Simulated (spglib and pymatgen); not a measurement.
# Rb2VF6: a form to analyse

Given:

```cif
data_F6Rb2V
_chemical_formula_sum 'Rb2 V1 F6'
_space_group_name_H-M_alt 'P 1'
_space_group_IT_number 1
_cell_length_a 5.99467
_cell_length_b 5.99467
_cell_length_c 5.99467
_cell_angle_alpha 60.000
_cell_angle_beta 60.000
_cell_angle_gamma 60.000
loop_
_space_group_symop_operation_xyz
  'x, y, z'
loop_
_atom_site_label
_atom_site_type_symbol
_atom_site_fract_x
_atom_site_fract_y
_atom_site_fract_z
_atom_site_occupancy
Rb1 Rb 0.25000 0.25000 0.25000 1
Rb2 Rb 0.75000 0.75000 0.75000 1
V1 V 0.00000 0.00000 0.00000 1
F1 F 0.78146 0.21854 0.21854 1
F2 F 0.21854 0.78146 0.78146 1
F3 F 0.21854 0.78146 0.21854 1
F4 F 0.78146 0.21854 0.78146 1
F5 F 0.21854 0.21854 0.78146 1
F6 F 0.78146 0.78146 0.21854 1
```

Question: Reduce this cell to its standard setting and name the space group.

Answer: Cubic, point group m-3m, Pearson symbol cF36; the primitive cell holds 9 atoms. Sites, in one of the equivalent choices of origin:

Space group Fm-3m (No. 225); a = b = c = 8.478 Å, α = β = γ = 90.00°

```json
[
 {"atom": "Rb", "site": "8c", "symmetry": "-43m", "x": "0.2500", "y": "0.2500", "z": "0.2500"},
 {"atom": "V", "site": "4a", "symmetry": "m-3m", "x": "0.0000", "y": "0.0000", "z": "0.0000"},
 {"atom": "F", "site": "24e", "symmetry": "4m.m", "x": "0.0000", "y": "0.0000", "z": "0.2185"}
]
```

Coordinates from mp-1209267 of the Materials Project (computed, not measured). Worked out with spglib and pymatgen to 0.01 Å.
